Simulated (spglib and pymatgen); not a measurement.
**CoPSe: one structure**

```cif
data_Co8P8Se8
_chemical_formula_sum 'Co8 P8 Se8'
_space_group_name_H-M_alt 'Pbca'
_space_group_IT_number 61
_space_group_name_Hall '-P 2ac 2ab'
_cell_length_a 5.60032
_cell_length_b 5.68303
_cell_length_c 11.23258
_cell_angle_alpha 90.000
_cell_angle_beta 90.000
_cell_angle_gamma 90.000
loop_
_atom_site_label
_atom_site_type_symbol
_atom_site_symmetry_multiplicity
_atom_site_Wyckoff_symbol
_atom_site_fract_x
_atom_site_fract_y
_atom_site_fract_z
_atom_site_occupancy
Co1 Co 8 c 0.01371 0.17923 0.37998 1
P1 P 8 c 0.37160 0.32072 0.43569 1
Se1 Se 8 c 0.11868 0.06956 0.17686 1
```

Problem. List the strongest reflections for neutron radiation (λ = 1.5401 Å).

Solution. Simulated powder pattern, neutron, λ = 1.5401 Å (kinematic, ideal powder, no thermal factors, coherent scattering alone; the 30 strongest lines at most, above 1 %, up to 2θ = 90°):

| 2θ (°) | d (Å) | I/Imax (%) | hkl |
|---|---|---|---|
| 32.47 | 2.755 | 31 | (021) |
| 32.77 | 2.730 | 57 | (113) |
| 35.36 | 2.535 | 28 | (022) |
| 35.73 | 2.510 | 75 | (104) |
| 36.30 | 2.472 | 35 | (121) |
| 36.62 | 2.451 | 100 | (211) |
| 38.95 | 2.310 | 34 | (122) |
| 39.25 | 2.293 | 43 | (212) |
| 46.33 | 1.957 | 36 | (115) |
| 51.52 | 1.772 | 31 | (131) |
| 51.82 | 1.762 | 38 | (025) |
| 53.55 | 1.709 | 19 | (132) |
| 54.05 | 1.695 | 25 | (116) |
| 54.17 | 1.691 | 37 | (312) |
| 57.43 | 1.603 | 26 | (313) |
| 58.78 | 1.569 | 31 | (230) |
| 59.02 | 1.563 | 22 | (026) |
| 59.38 | 1.555 | 36 | (304) |
| 61.23 | 1.512 | 29 | (134) |
| 61.63 | 1.503 | 20 | (322) |
| 61.73 | 1.501 | 32 | (216) |
| 64.30 | 1.447 | 20 | (233) |
| 66.73 | 1.400 | 19 | (400) |
| 69.42 | 1.352 | 38 | (217) |
| 73.14 | 1.292 | 26 | (143) |
| 73.54 | 1.286 | 18 | (235) |
| 79.64 | 1.203 | 21 | (236) |
| 80.59 | 1.191 | 21 | (423) |
| 86.91 | 1.120 | 19 | (129) |
| 89.25 | 1.096 | 20 | (425) |

Coordinates from mp-10368 of the Materials Project (computed, not measured). By spglib and pymatgen, symprec 0.01 Å.
